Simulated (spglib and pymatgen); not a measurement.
A powder of Rb(PRh)₂ is tetragonal.

Simulated powder pattern, Co Kα, λ = 1.79026 Å (kinematic, ideal powder, no thermal factors, no anomalous dispersion; the 18 strongest lines at most, above 1 %, up to 2θ = 90°):

| 2θ (°) | I/Imax (%) |
|---|---|
| 14.92 | 94 |
| 27.53 | 9.9 |
| 30.10 | 50 |
| 34.98 | 45 |
| 40.82 | 100 |
| 46.80 | 4.5 |
| 49.03 | 21 |
| 54.48 | 37 |
| 56.82 | 11 |
| 60.85 | 52 |
| 62.57 | 8.0 |
| 63.51 | 24 |
| 66.40 | 13 |
| 77.72 | 4.0 |
| 80.69 | 12 |
| 82.64 | 3.8 |
| 87.61 | 13 |
| 88.45 | 10 |

**Question.** Assign Miller indices and find the cell.

**Answer.** Centring I, a = b = 3.9110 Å, c = 13.7903 Å, α = β = γ = 90.00°. Lines: 14.92° (002), 27.53° (101), 30.10° (004), 34.98° (103), 40.82° (112), 46.80° (105), 49.03° (114), 54.48° (200), 56.82° (202), 60.85° (116), 62.57° (008), 63.51° (204), 66.40° (213), 77.72° (109), 80.69° (220), 82.64° (222), 87.61° (208), 88.45° (224). The structure behind the pattern has space group I4/mmm (No. 139); the lines alone need not fix it.

Coordinates from mp-1207113 of the Materials Project (computed, not measured). (spglib and pymatgen; tolerance 0.01 Å.)
